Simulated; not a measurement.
The program is run on Si2Ru (Fm-3m, 3 atoms in the cell), and the run fails. The aim is a self-consistent single point with DFT, PBE, plane waves, default PAW files.

Cell that was meant: a = 4.1139 Å, b = 4.1139 Å, c = 4.1139 Å, α = 60.00°, β = 60.00°, γ = 60.00°.

Part of the input:

Input for the program:
```yaml
kpoints:
  mp_grid: { grid: [10, 10, 10] }
hamiltonian:
  xc: pw91
  pseudopotentials: { kind: paw }
scf:
  occupations: { method: cold, width: 0.136 eV }
```

The program printed (abridged):

```
Error: YAML parse error: error: line 14 column 7: hamiltonian.xc: unknown variant `pw91`, expected one of `lda`, `lda-pw`, `pw92`, `pbe`, `pbesol`, `rpbe`, `revpbe`, `blyp`, `pbe0`, `revpbe0`, `b3lyp`, `b3lyp5`, `hse06`, `wpbeh`, `hiss`, `lc_wpbe`, `cam_b3lyp`, `hf`, `r2scan`, `r2scanh`, `r2scan0`, `r2scan50`
  --> <input>:14:7
   |
12 |   mp_grid: { grid: [10, 10, 10] }
13 | hamiltonian:
14 |   xc: pw91
   |       ^ hamiltonian.xc: unknown variant `pw91`, expected one of `lda`, `lda-pw`, `pw92`, `pbe`, `pbesol`, `rpbe`, `revpbe`, `blyp`, `pbe0`, `revpbe0`, [...]
15 |   pseudopotentials: { kind: paw }
16 | scf:
   |
```

Question: From the messages shown, name the fault and mend the input.

Answer: The fault is a value that the program does not know. The key takes a closed list of words, and names differ between codes. To fix it, use one of the words that the key accepts. The program stopped before any SCF iteration.

The sound input it was made from differs as follows (other fixes are possible):
```diff
-  xc: pw91
+  xc: pbe
```

With that input, the run converged in 6 iterations: free energy E − TS (on the zero of these files) -7150.8977 eV; Fermi level (on the code's own zero) 11.80 eV; pressure -9.90 GPa (DFT, PBE, plane waves, default PAW files).

On the sound input: the starting cell was generated: these elements placed on a structure prototype, without a prior relaxation; it need not be a known phase or ordering of this composition. Its lattice was rescaled by a random factor within 2.5 % of one. Spin polarisation is off. With a pressure of about -10 GPa the cell is away from its equilibrium volume at this level. The program's pressure includes its estimate of the finite-basis (Pulay) stress.
